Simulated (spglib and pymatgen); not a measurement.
Input:

```
Tm4Mn4Sn7
1.0
   -7.48107     7.48107     2.90681
    7.48107    -7.48107     2.90681
    7.48107     7.48107    -2.90681
Tm Mn Sn
8 8 14
Direct
  0.30656   0.50000   0.80656
  0.69344   0.50000   0.19344
  0.50000   0.69344   0.19344
  0.50000   0.30656   0.80656
  0.86087   0.13913   0.00000
  0.13913   0.86087   0.00000
  0.13913   0.13913   0.27826
  0.86087   0.86087   0.72174
  0.89984   0.39984   0.79968
  0.10016   0.60016   0.20032
  0.39984   0.60016   0.50000
  0.60016   0.39984   0.50000
  0.60016   0.10016   0.20032
  0.39984   0.89984   0.79968
  0.10016   0.89984   0.50000
  0.89984   0.10016   0.50000
  0.70357   0.29643   0.00000
  0.29643   0.70357   0.00000
  0.29643   0.29643   0.59286
  0.70357   0.70357   0.40714
  0.28720   0.00000   0.28720
  0.71280   0.00000   0.71280
  0.00000   0.71280   0.71280
  0.00000   0.28720   0.28720
  0.75047   0.75047   0.00000
  0.24953   0.24953   0.00000
  0.50000   0.09705   0.59705
  0.50000   0.90295   0.40295
  0.09705   0.50000   0.59705
  0.90295   0.50000   0.40295
```

**Question.** Determine the space group and list the independent atoms.

**Answer.** Tetragonal, point group 4/mmm, Pearson symbol tI60; the primitive cell holds 30 atoms. Sites, in one of the equivalent choices of origin:

Space group I4/mmm (No. 139); a = b = 14.962 Å, c = 5.814 Å, α = β = γ = 90.00°

| atom | site | symmetry | x | y | z |
|---|---|---|---|---|---|
| Tm | 8j | m2m. | 0.0000 | 0.1934 | 0.5000 |
| Tm | 8h | m.2m | 0.1391 | 0.1391 | 0.0000 |
| Mn | 16k | ..2 | 0.1498 | 0.3502 | 0.2500 |
| Sn | 8h | m.2m | 0.2964 | 0.2964 | 0.0000 |
| Sn | 8i | m2m. | 0.0000 | 0.2872 | 0.0000 |
| Sn | 4e | 4mm | 0.0000 | 0.0000 | 0.2495 |
| Sn | 8j | m2m. | 0.0970 | 0.5000 | 0.0000 |

The structure is the DFT-relaxed one (GGA, GGA+U or r2SCAN) of Materials Project entry mp-570163. Analysis: spglib and pymatgen, 0.01 Å.
